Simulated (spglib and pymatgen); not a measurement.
Space group P2₁/c (No. 14); a = 6.9940 Å, b = 5.9373 Å, c = 10.7456 Å, α = 90.00°, β = 128.17°, γ = 90.00°

```tsv
atom	site	symmetry	x	y	z
Cu	4e	1	0.4918	0.2959	0.2411
Cu	2a	-1	0.0000	0.0000	0.0000
Cu	2b	-1	0.5000	0.5000	0.5000
Se	4e	1	0.8342	0.4253	0.0991
O	4e	1	0.0480	0.2872	0.0994
O	4e	1	0.5866	0.0619	0.3986
O	4e	1	0.3456	0.0315	0.0986
O	4e	1	0.7380	0.2154	0.1578
```

List the strongest reflections for Cu Kα radiation (λ = 1.54184 Å).

Simulated powder pattern, Cu Kα, λ = 1.54184 Å (kinematic, ideal powder, no thermal factors, no anomalous dispersion; the 30 strongest lines at most, above 1 %, up to 2θ = 90°):

| 2θ (°) | I/Imax (%) | hkl |
|---|---|---|
| 16.12 | 26 | (100) |
| 22.03 | 28 | (110) |
| 22.54 | 17 | (-1 1 2) |
| 25.49 | 42 | (-2 0 2) |
| 25.89 | 56 | (012) |
| 28.51 | 34 | (111) |
| 29.31 | 40 | (-1 1 3) |
| 31.17 | 95 | (-2 1 1) |
| 31.91 | 100 | (-2 1 3) |
| 31.95 | 25 | (021) |
| 32.57 | 30 | (200) |
| 33.81 | 49 | (102) |
| 33.98 | 34 | (-2 0 4) |
| 34.67 | 27 | (-1 2 2) |
| 34.84 | 28 | (-1 0 4) |
| 35.27 | 41 | (013) |
| 37.01 | 99 | (022) |
| 39.57 | 20 | (-1 2 3) |
| 39.71 | 16 | (-3 0 2) |
| 41.61 | 17 | (-2 2 3) |
| 47.90 | 14 | (-3 1 5) |
| 51.37 | 17 | (-3 2 4) |
| 52.37 | 39 | (-4 0 4) |
| 55.42 | 13 | (-1 2 5) |
| 56.64 | 23 | (015) |
| 59.02 | 32 | (222) |
| 60.80 | 39 | (-2 2 6) |
| 64.14 | 21 | (-1 4 1) |
| 65.01 | 17 | (-4 2 2) |
| 71.13 | 14 | (204) |

Structure: Materials Project mp-560561, relaxed with DFT. Analysis: spglib and pymatgen, 0.01 Å.
